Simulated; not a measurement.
Input:

Input for the program:
```yaml
crystal:
  periodic: [false, false, false]
  atoms:
    - {symbol: Zr, position_ang: [0.91785357, -0.40316411, 0.19130553]}
    - {symbol: O, position_ang: [1.71409814, -0.17491251, -1.33221914]}
    - {symbol: Br, position_ang: [-1.44076938, 0.50073899, 0.08587234]}
basis:
  gaussian:
    orbitals: def2-TZVP
hamiltonian:
  xc: {name: PBE0}
magnetization: {spin_polarized: true, initial_magnetization: 1}
relax: {f_tol: 0.003, max_steps: 100}
```

What final total energy does it print?

-2696.15918 Eh (PBE0/def2-TZVP). The basis has 119 functions.

The spin state was set by rule; other spins were not relaxed.
